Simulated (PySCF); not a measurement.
Gas-phase reaction: 2 BH2Cl + NH2 → B + 4 H + BCl2NH2

Method: PySCF energies plus ideal-gas RRHO corrections (1 bar). † marks an energy on the PBE0/def2-TZVP geometry and frequencies; other levels use their own. MP2 freezes the core. Open shells (unrestricted): NH2 (multiplicity 2), B (multiplicity 2), H (multiplicity 2); the rest are closed-shell singlets. Spin-orbit splitting is ignored; it lowers the true energy and changes the entropy of B. BH2Cl, BCl2NH2: computed as isolated molecules; such fragments, hydroxides, amides, oligomers or adducts are transient or little studied in the gas. MP2 isn't extrapolated to the basis-set limit.

PBE/def2-TZVP† gives ΔH°(298 K) = 985 kJ.

### Question
What do MP2/def2-SVP†, PBE/def2-SVP, PBE0/def2-QZVP† give?

### Answer
MP2/def2-SVP†: 912 kJ; PBE/def2-SVP: 964 kJ; PBE0/def2-QZVP†: 994 kJ. For scale, ΔH°(298 K) is 985 kJ at this level, 1004 kJ at ωB97M-V/def2-TZVP†, and runs from 835 to 1437 kJ over the 20 levels computed.
